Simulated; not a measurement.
**k-point convergence of GW for WSO (2H monolayer (Janus))**

Aim: the G0W0 gap of WSO (2H monolayer (Janus)) on a series of meshes, at fixed bands and cutoff.

Calculated with an electronic-structure code; G0W0 on PBE, plane waves, PAW; PAW set soft_1.

## 1. The structure

The cell holds 3 atoms: 1 W, 1 O and 1 S. Its edges and angles: a = 3.005 Å, b = 3.005 Å, c = 28.800 Å, α = 90.0°, β = 90.0°, γ = 120.0°. Vacuum lies along c.

The structure was relaxed with PBE. The runs that relaxed it are not among those shown. Spin-orbit coupling is left out unless a step names it. The Coulomb interaction is cut off across the vacuum.

## 2. The 3×3×1 mesh

Now the one-shot GW correction: screening in the RPA, then the self-energy of the levels asked for. This step takes PAW set soft_1 files.

File input.yaml:

```yaml
crystal:
  lattice:
    - [3.0054232082, 0.0, 0.0]
    - [-1.5027116041, 2.6027728474, 0.0]
    - [0.0, 0.0, 28.8]
  atoms:
    - { symbol: W, position: [0.3333333333, 0.6666666667, 0.5081420806] }
    - { symbol: O, position: [0.6666666667, 0.3333333333, 0.5486219072] }
    - { symbol: S, position: [0.6666666667, 0.3333333333, 0.4513780928] }
  periodic: [true, true, false]
kpoints:
  mp_grid: { grid: [3, 3, 1] }
hamiltonian:
  xc: pbe
  pseudopotentials: { kind: paw, paw: { folder: soft_1 } }
scf:
  occupations: { method: fixed }
gw:
  n_empty_bands: 202
  ecut_chi: 54.0
  qp_bands: [v2, c2]
  qp_kpoints: band_edges
  screening: { model: contour_deformation }
```

Run with:

```console
dft run input.yaml --threads 4 --pin off --max-ram 17510MiB --backend cpu --events-out ev --progress --plain --runs-dir out
```

Numbers of over 12 decimals in the logs are rounded to 6 here.

Log:

```text
Engine: dft, x86_64-unknown-linux-gnu
Pseudopotentials: kind: paw
Pseudopotential: W, paw, valence charge 14, recommended cutoff 420 eV (normal), soft_1/W.paw
Pseudopotential: O, paw, valence charge 6, recommended cutoff 420 eV (normal), soft_1/O.paw
Pseudopotential: S, paw, valence charge 6, recommended cutoff 420 eV (normal), soft_1/S.paw
Functional definition: PBE
  parameter kappa = 0.804
  parameter beta = 0.066725
  exchange = pbe_x(kappa = kappa, mu = beta*pi^2/3)
  correlation = pbe_c(beta = beta)
Crystal: 3 atoms, lattice volume = 225.286 Å³
Basis set: ecut = 420 eV, 4249 PW (Γ)
Bands: 17, of which v1, the nominal top of the filled ones, is band 13 counted from 1 (12 counted from 0)
Symmetry: 6 space group operations
Space group: P3m1 (ITA 156), of the structure as read, at distance tolerance 6.1e-5 Å
k-points: 3 of 9 (time reversal used)
Non-local potential: W, projectors of the file, l = 0: 3, l = 1: 2, l = 2: 2, l = 3: 1
Non-local potential: O, projectors of the file, l = 0: 2, l = 1: 2, l = 2: 1
Non-local potential: S, projectors of the file, l = 0: 2, l = 1: 2, l = 2: 1
PAW form: soft (Blöchl's): semilocal exchange-correlation on the pseudo side does not see the compensation charge
PAW one-centre angular grid: W, 590 points (default); XC on 64 Gauss nodes
PAW one-centre angular grid: O, 110 points (default); XC on 64 Gauss nodes
PAW one-centre angular grid: S, 110 points (default); XC on 64 Gauss nodes
Initial density: superposition of atomic densities (neutral atoms: chi_scale 0, normalization atom)
Initial wavefunctions: pseudopotential atomic-orbital guess
Functional: x = pbe(κ = 0.804, μ = 0.219515), c = pbe(β = 0.066725)
SCF iter   1: F=—  HF=-11858.309183 eV  |F-HF|=—  |Δ(HF+E_count)|=         —  Δρ=5.12e-2  dr2=7.09e0  ethr=3.10e-3  ⟨swp⟩=8.3  Hψ=365  notcnv=0  defer=6
preconditioner: auto → none  [insulator: Δε(μ)=2.255 eV  Ē_g=11.086 eV  n_scr=16 (ndim 8)  ℏωp=10.5 eV  f_vac=0.775  ε∞_Penn≈1.9]
SCF iter   2: F=—  HF=-11860.409349 eV  |F-HF|=—  |Δ(HF+E_count)|=    2.10e0  Δρ=9.32e-2  dr2=5.13e1  ethr=3.10e-3  ⟨swp⟩=7.0  Hψ=212  notcnv=0  defer=7  recentre
SCF iter   3: F=—  HF=-11857.520496 eV  |F-HF|=—  |Δ(HF+E_count)|=    2.89e0  Δρ=2.98e-2  dr2=5.77e0  ethr=3.10e-3  ⟨swp⟩=6.0  Hψ=215  notcnv=0  defer=6
SCF iter   4: F=—  HF=-11856.817915 eV  |F-HF|=—  |Δ(HF+E_count)|=   7.03e-1  Δρ=1.34e-2  dr2=4.98e-1  ethr=3.10e-3  ⟨swp⟩=5.0  Hψ=135  notcnv=0  defer=6
SCF iter   5: F=—  HF=-11856.744318 eV  |F-HF|=—  |Δ(HF+E_count)|=   7.36e-2  Δρ=7.57e-3  dr2=4.58e-2  ethr=1.92e-3  ⟨swp⟩=3.7  Hψ=112  notcnv=0  defer=6
SCF iter   6: F=—  HF=-11856.740247 eV  |F-HF|=—  |Δ(HF+E_count)|=   4.07e-3  Δρ=1.30e-3  dr2=1.91e-2  ethr=1.76e-4  ⟨swp⟩=4.3  Hψ=140  notcnv=0  defer=6
SCF iter   7: F=—  HF=-11856.738228 eV  |F-HF|=—  |Δ(HF+E_count)|=   2.02e-3  Δρ=9.08e-4  dr2=7.76e-3  ethr=7.36e-5  ⟨swp⟩=2.3  Hψ=68  notcnv=0  defer=6
SCF iter   8: F=—  HF=-11856.737411 eV  |F-HF|=—  |Δ(HF+E_count)|=   8.17e-4  Δρ=1.89e-4  dr2=1.56e-4  ethr=2.98e-5  ⟨swp⟩=3.3  Hψ=81  notcnv=0  defer=6
SCF iter   9: F=—  HF=-11856.737461 eV  |F-HF|=—  |Δ(HF+E_count)|=   5.02e-5  Δρ=2.36e-4  dr2=2.63e-4  ethr=5.99e-7  ⟨swp⟩=4.3  Hψ=150  notcnv=0  defer=6
SCF iter  10: F=—  HF=-11856.737409 eV  |F-HF|=—  |Δ(HF+E_count)|=   5.30e-5  Δρ=4.45e-5  dr2=7.77e-6  ethr=5.99e-7  ⟨swp⟩=3.0  Hψ=91  notcnv=0  defer=6
SCF iter  11: F=—  HF=-11856.737409 eV  |F-HF|=—  |Δ(HF+E_count)|=   4.20e-7  Δρ=2.14e-5  dr2=1.18e-6  ethr=2.99e-8  ⟨swp⟩=3.3  Hψ=122  notcnv=0  defer=5
SCF iter  12: F=—  HF=-11856.737409 eV  |F-HF|=—  |Δ(HF+E_count)|=   3.97e-7  Δρ=9.02e-6  dr2=5.11e-7  ethr=4.55e-9  ⟨swp⟩=3.7  Hψ=118  notcnv=0  defer=5
SCF iter  13: F=—  HF=-11856.737408 eV  |F-HF|=—  |Δ(HF+E_count)|=   3.23e-8  Δρ=6.48e-6  dr2=2.61e-7  ethr=1.97e-9  ⟨swp⟩=2.7  Hψ=70  notcnv=0  defer=5
SCF iter  14: F=-11856.737408 eV  HF=-11856.737408 eV  |F-HF|=2.62e-8  |Δ(HF+E_count)|=   3.97e-8  Δρ=2.44e-6  dr2=2.95e-8  ethr=3.85e-10  ⟨swp⟩=10.3  Hψ=358  notcnv=0
SCF 1 converged in 14 iterations: F = -11856.737408 eV  dr2 = 2.95e-8
[...]
NSCF: frozen V_eff on 3 k-points
G₀W₀ screening: q 1/3
[... further progress lines ...]
NSCF: frozen V_eff on 1 k-points
SCF converged after 14 iterations
Free energy (F): -11856.737408 eV
Harris-Foulkes:  -11856.737408 eV  (|F-HF|=2.62e-8)
Internal energy: -11856.737408 eV  (E = F + TS)
E sigma→0 (E₀):  -11856.737408 eV
Fermi energy:    -5.641803 eV
--- Per-component energies (eV) ---
  E_band       = -656.606099
  E_kinetic    = 694.782651
  E_local      = -47820.177863  (includes V_loc(G=0)·N_el)
  E_nonlocal   = 61.312587
  E_hartree    = 23513.109861
  E_xc         = -427.811516
  E_vxc        = -404.951725  (∫ρ·V_xc dr)
  E_paw        = -9348.064509  (= ΣΔE_a)
  E_vpaw       = -213.796091  (= ΣTr[D̂ρ^β])
  E_aug_tail   = 0.000891  (compensation charges beyond the density's cutoff)
  E_ewald      = 21470.110490
  E_smearing   = -0.000000  (= −TS)
  E_closure    = 0.000000  (closes the sum)
  Σ components = -11856.737408   (vs F -11856.737408, Δ=0.00e0)
--- Band table (eV) ---
  k-point 0: bands = [... 9 lower, -9.1563, -7.8752, -7.8752, -5.6418, -3.2974, -3.2974, -2.7950, -2.7950]
  k-point 1: bands = [... 9 lower, -10.6229, -8.6565, -8.1782, -7.1709, -3.5461, -3.0991, -2.3113, -1.3004]
  k-point 2: bands = [... 9 lower, -10.6789, -9.8822, -8.8722, -6.5527, -4.0777, -2.5224, -1.6134, -0.8962]
--- G₀W₀: contour deformation, 7 samples at zero and on the imaginary axis and 1 off it, 9 q-points, 202 empty bands' worth ---
  eigenvalues of the whole cell's RPA ε∞ on this k-mesh (on a slab, of 1 + 4πα/V) = 1.1456, 3.5951, 3.5951; static W/v taken at q = 0 is 0.476021
  gw.qp_kpoints: band_edges: 3 of 3 stored k-points solved, in 1 pass; an edge of the gap read off the rows below is read off those points alone
    ik  band        ε_KS         Σx   Σc(E_QP)       V_xc       Z   E_QP_lin       E_QP  E_QP is
     0    12     -7.8752   -21.1963     2.3443   -18.8764  0.7195    -7.8508    -7.8507  root
     0    13     -5.6418   -21.1715     1.9320   -19.3200  0.7270    -5.5613    -5.5611  root
     0    14     -3.2974   -16.3787    -3.9239   -21.2538  0.7257    -2.3143    -2.3461  root
     0    15     -3.2974   -16.3787    -3.9239   -21.2538  0.7257    -2.3143    -2.3461  root
     1    12     -8.1782   -20.7147     2.6972   -17.9496  0.7200    -8.2463    -8.2461  root
     1    13     -7.1709   -21.0217     2.2984   -18.6980  0.7191    -7.1962    -7.1962  root
     1    14     -3.5461   -13.9994    -3.9449   -18.6887  0.7315    -2.7822    -2.8015  root
     1    15     -3.0991   -16.0753    -4.2018   -21.1642  0.7238    -2.1816    -2.2121  root
     2    12     -8.8722   -22.6438     3.9513   -18.5643  0.6945    -9.0009    -9.0004  root
     2    13     -6.5527   -20.4236     1.6083   -18.8458  0.7315    -6.5222    -6.5222  root
     2    14     -4.0777   -15.7536    -4.0596   -20.6230  0.7263    -3.2447    -3.2678  root
     2    15     -2.5224   -13.6526    -4.2111   -18.6830  0.7258    -1.6770    -1.7031  root
```

Elapsed: 5.2 s, on 4 threads of Intel Xeon 6975P-C (Granite Rapids), shared host; peak memory 1.2 GiB.

The column dr2 measures how far the density is from self-consistency, as an energy; F and HF (Harris–Foulkes) agree once it is small.

This step gave:

| Property | Result |
| --- | --- |
| bands summed | 215 |
| plane waves in the screening matrix | 197 |
| q-points in the mesh | 9 |
| G0W0 gap on the mesh | 2.293 eV |
| k of the valence top | 0, 0, 0 |
| k of the conduction bottom | 0.3333, 0.3333, 0 |
| starting gap on the mesh | 1.564 eV |
| Z at the valence top | 0.7270 |
| Z at the conduction bottom | 0.7263 |
| least direct G0W0 gap on the computed points | 3.215 eV |

The gap on the mesh goes from 1.56 eV to 2.29 eV, a correction of +0.73 eV. Between the two edge states, bare exchange in place of the xc potential would open the gap by 6.72 eV, and correlation takes back 5.99 eV.

## 3. The 6×6×1 mesh

A second mesh at equal bands and cutoff isolates the sampling error.

Changes to input.yaml since step 2:

```diff
@@ -11,3 +11,3 @@
 kpoints:
-  mp_grid: { grid: [3, 3, 1] }
+  mp_grid: { grid: [6, 6, 1] }
 hamiltonian:
```

Log:

```text
[...]
Crystal: 3 atoms, lattice volume = 225.286 Å³
Basis set: ecut = 420 eV, 4249 PW (Γ)
Bands: 17, of which v1, the nominal top of the filled ones, is band 13 counted from 1 (12 counted from 0)
[... 1 set-up line left out ...]
[...]
k-points: 7 of 36 (time reversal used)
[...]
SCF iter   1: F=—  HF=-11858.377556 eV  |F-HF|=—  |Δ(HF+E_count)|=         —  Δρ=5.16e-2  dr2=7.16e0  ethr=3.10e-3  ⟨swp⟩=7.6  Hψ=833  notcnv=0  defer=13
[...]
SCF iter  12: F=-11856.779041 eV  HF=-11856.779041 eV  |F-HF|=4.40e-8  |Δ(HF+E_count)|=   2.30e-8  Δρ=1.73e-6  dr2=4.52e-8  ethr=3.85e-10  ⟨swp⟩=12.7  Hψ=782  notcnv=0
SCF 1 converged in 12 iterations: F = -11856.779041 eV  dr2 = 4.52e-8
[...]
NSCF: frozen V_eff on 7 k-points
G₀W₀ screening: q 1/7
[... further progress lines ...]
SCF converged after 12 iterations
Free energy (F): -11856.779041 eV
[...]
0    12     -7.8373   -21.0715     2.0619   -18.9123  0.7372    -7.9346    -7.9344  root
     0    13     -5.6112   -20.7834     1.4808   -19.3022  0.7402    -5.6115    -5.6115  root
     0    14     -3.2735   -16.6366    -3.6026   -21.2758  0.7375    -2.2067    -2.2369  root
     0    15     -3.2735   -16.6366    -3.6026   -21.2758  0.7375    -2.2067    -2.2369  root
     1    12     -8.1494   -20.5167     2.0834   -18.2874  0.7362    -8.2956    -8.2952  root
     1    13     -6.1939   -21.4629     1.7810   -19.6680  0.7359    -6.2078    -6.2078  root
     1    14     -3.5708   -14.3206    -3.5338   -18.7585  0.7460    -2.6450    -2.6667  root
     1    15     -3.3060   -16.0769    -3.4926   -20.5564  0.7368    -2.2917    -2.3192  root
[...]
6    12     -8.8183   -22.6665     3.8723   -18.5406  0.7016    -9.0737    -9.0719  root
     6    13     -6.5574   -20.0562     1.1432   -18.8674  0.7459    -6.6029    -6.6029  root
     6    14     -4.0578   -16.2961    -3.4632   -20.6418  0.7453    -3.1562    -3.1753  root
     6    15     -2.4784   -13.5900    -4.1282   -18.6833  0.7372    -1.4815    -1.5133  root
[key lines of the parts left out:]
Fermi energy:    -5.611183 eV
```

It took 19 s on 4 threads; peak memory 1.5 GiB; 68 s of CPU time.

Numbers from this step:

```
bands summed                                 : 215
plane waves in the screening matrix          : 197
q-points in the mesh                         : 36
G0W0 gap on the mesh                         : 2.436 eV
k of the valence top                         : 0, 0, 0
k of the conduction bottom                   : 0.3333, 0.3333, 0
starting gap on the mesh                     : 1.553 eV
Z at the valence top                         : 0.7402
Z at the conduction bottom                   : 0.7453
least direct G0W0 gap on the computed points : 3.375 eV
```

Against the run with 3×3×1 mesh, 202 empty bands, screening to 54 eV, PAW set soft_1 files, the gap moves by +0.14 eV.

## 4. The 9×9×1 mesh

Changes to input.yaml since step 3:

```diff
@@ -11,3 +11,3 @@
 kpoints:
-  mp_grid: { grid: [6, 6, 1] }
+  mp_grid: { grid: [9, 9, 1] }
 hamiltonian:
```

Log:

```text
[...]
Crystal: 3 atoms, lattice volume = 225.286 Å³
Basis set: ecut = 420 eV, 4249 PW (Γ)
Bands: 17, of which v1, the nominal top of the filled ones, is band 13 counted from 1 (12 counted from 0)
[... 1 set-up line left out ...]
[...]
k-points: 12 of 81 (time reversal used)
[...]
1    15     -3.2787   -16.3199    -3.4575   -20.7882  0.7366    -2.2391    -2.2679  root
[...]
11    12     -8.8194   -22.6783     3.8724   -18.5424  0.7033    -9.0851    -9.0829  root
    11    13     -6.5602   -19.9934     1.0803   -18.8675  0.7474    -6.6058    -6.6058  root
    11    14     -4.0596   -16.3626    -3.3985   -20.6422  0.7472    -3.1604    -3.1785  root
    11    15     -2.4802   -13.5832    -4.1247   -18.6832  0.7377    -1.4726    -1.5049  root
[key lines of the parts left out:]
SCF converged after 11 iterations
Free energy (F): -11856.778997 eV
Fermi energy:    -5.612299 eV
```

It took 59 s on 4 threads; peak memory 1.5 GiB; 3.5 min of CPU time.

Numbers from this step:

| Property | Result |
| --- | --- |
| bands summed | 215 |
| plane waves in the screening matrix | 197 |
| G0W0 gap on the mesh | 2.438 eV |
| k of the valence top | 0, 0, 0 |
| k of the conduction bottom | 0.3333, 0.3333, 0 |
| starting gap on the mesh | 1.553 eV |
| least direct G0W0 gap on the computed points | 3.363 eV |

Against the run with 6×6×1 mesh, 202 empty bands, screening to 54 eV, PAW set soft_1 files, the gap moves by +0.002 eV.

## 5. The meshes together

Times are wall times on 4 threads of Intel Xeon 6975P-C (Granite Rapids), shared host, good to a factor of about two.

```csv
mesh,points,irreducible,start (eV),G0W0 (eV),shift (eV),mean of 1 + 4πα/V (set by the cell height),time
3×3×1,9,3,1.564,2.293,+0.729,2.78,5.2 s
6×6×1,36,7,1.553,2.436,+0.883,2.55,19 s
9×9×1,81,12,1.553,2.438,+0.886,2.55,59 s
```

## 6. Summary of results

```
3×3×1    : 2.293 eV (shift +0.729)
6×6×1    : 2.436 eV (shift +0.883)
9×9×1    : 2.438 eV (shift +0.886)
settings : PBE start, 202 empty bands, 54 eV
```

**Reading.** The shift is +0.73 eV on 3×3×1 and +0.89 eV on 9×9×1; the last step moves it by +0.003 eV. The mean of 1 + 4πα/V (set by the cell height) ranges from 2.55 to 2.78 and ends at 2.55. From 9 to 81 points the time grows 11-fold. Bands and cutoff are modest here, so the values stand off the basis limit. The mesh in the plane is coarse for a sheet; gap and any exciton binding can still move on denser ones. The many-body steps are scalar-relativistic: spin-orbit coupling is not in them.

[Paths, hosts, dates, memory and timing lines, banners, echoed tables and standing remarks are left out of the program output.]

[Logs are printed without paths, hosts, clocks, repeated set-up lines and the standing remarks that a program may print on its own settings, such as how far it seeks lower states.]

[Runs of the session that timed out or met a known fault of the program may be left out.]

[Cells called generated may have been cut or substituted from an entry of the Crystallography Open Database or the Materials Project.]

[Hosts, paths, dates, database ids (printed as entryN), source tags and the programs' standing remarks are cut or masked in the printed files.]
